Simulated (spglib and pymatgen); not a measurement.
Input:

```cif
data_Cu2Er6S14Si2
_chemical_formula_sum 'Er6 Si2 Cu2 S14'
_space_group_name_H-M_alt 'P 1'
_space_group_IT_number 1
_cell_length_a 9.76887
_cell_length_b 9.76887
_cell_length_c 5.67963
_cell_angle_alpha 90.000
_cell_angle_beta 90.000
_cell_angle_gamma 120.000
loop_
_space_group_symop_operation_xyz
  'x, y, z'
loop_
_atom_site_label
_atom_site_type_symbol
_atom_site_fract_x
_atom_site_fract_y
_atom_site_fract_z
_atom_site_occupancy
Er1 Er 0.35766 0.22650 0.24454 1
Er2 Er 0.13116 0.35766 0.74454 1
Er3 Er 0.77350 0.13116 0.24454 1
Er4 Er 0.64234 0.77350 0.74454 1
Er5 Er 0.86884 0.64234 0.24454 1
Er6 Er 0.22650 0.86884 0.74454 1
Si1 Si 0.33333 0.66667 0.33365 1
Si2 Si 0.66667 0.33333 0.83365 1
Cu1 Cu 0.00000 0.00000 0.69263 1
Cu2 Cu 0.00000 0.00000 0.19263 1
S1 S 0.52346 0.10489 0.98398 1
S2 S 0.41857 0.52346 0.48398 1
S3 S 0.89511 0.41857 0.98398 1
S4 S 0.47654 0.89511 0.48398 1
S5 S 0.58143 0.47654 0.98398 1
S6 S 0.10489 0.58143 0.48398 1
S7 S 0.16151 0.90254 0.21030 1
S8 S 0.25897 0.16151 0.71030 1
S9 S 0.09746 0.25897 0.21030 1
S10 S 0.83849 0.09746 0.71030 1
S11 S 0.74103 0.83849 0.21030 1
S12 S 0.90254 0.74103 0.71030 1
S13 S 0.33333 0.66667 0.96383 1
S14 S 0.66667 0.33333 0.46383 1
```

**Question.** What is the symmetry of this crystal? Give space group, standard cell and sites.

**Answer.** Hexagonal, point group 6, Pearson symbol hP24; the primitive cell holds 24 atoms. Sites, in one of the equivalent choices of origin:

Space group P6₃ (No. 173); a = b = 9.7689 Å, c = 5.6796 Å, α = β = 90.00°, γ = 120.00°

```json
[
 {"atom": "Er", "site": "6c", "symmetry": "1", "x": "0.3577", "y": "0.2265", "z": "0.2445"},
 {"atom": "Si", "site": "2b", "symmetry": "3..", "x": "0.3333", "y": "0.6667", "z": "0.3337"},
 {"atom": "Cu", "site": "2a", "symmetry": "3..", "x": "0.0000", "y": "0.0000", "z": "0.1926"},
 {"atom": "S", "site": "6c", "symmetry": "1", "x": "0.1049", "y": "0.5814", "z": "0.4840"},
 {"atom": "S", "site": "6c", "symmetry": "1", "x": "0.0975", "y": "0.2590", "z": "0.2103"},
 {"atom": "S", "site": "2b", "symmetry": "3..", "x": "0.6667", "y": "0.3333", "z": "0.4638"}
]
```

Coordinates from mp-558980 of the Materials Project (computed, not measured). (spglib and pymatgen; tolerance 0.01 Å.)
